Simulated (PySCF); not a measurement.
Gas-phase reaction: 6 GeH₃ ⇌ 2 Ge₃H₈ + H₂

Method: PySCF energies plus ideal-gas RRHO corrections (1 bar). † marks an energy on the PBE0/def2-TZVP geometry and frequencies; other levels use their own. MP2 freezes the core. 6-31G* has spherical d functions here. Open shells (unrestricted): GeH₃ (multiplicity 2); the rest are closed-shell singlets. Ge: all electrons, no relativistic terms. GeH₃: computed as isolated molecules; such fragments, hydroxides, amides, oligomers or adducts are transient or little studied in the gas. MP2 isn't extrapolated to the basis-set limit.

| level | ΔH°(298 K), kJ |
|---|---|
| BLYP/def2-TZVP† | -813 |
| HF/6-31G* | [?] |
| HF/def2-TZVP† | -605 |
| MP2/def2-TZVPP† | [?] |
| PBE/def2-SVP | [?] |
| PBE0/def2-TZVP | [?] |
| r2SCAN/def2-TZVP† | -863 |
| ωB97X-V/def2-TZVP† | -930 |

Q: Some entries are withheld; supply them.

A: 
- HF/6-31G*, ΔH°(298 K), kJ: -620
- MP2/def2-TZVPP†, ΔH°(298 K), kJ: -932
- PBE/def2-SVP, ΔH°(298 K), kJ: -873
- PBE0/def2-TZVP, ΔH°(298 K), kJ: -876
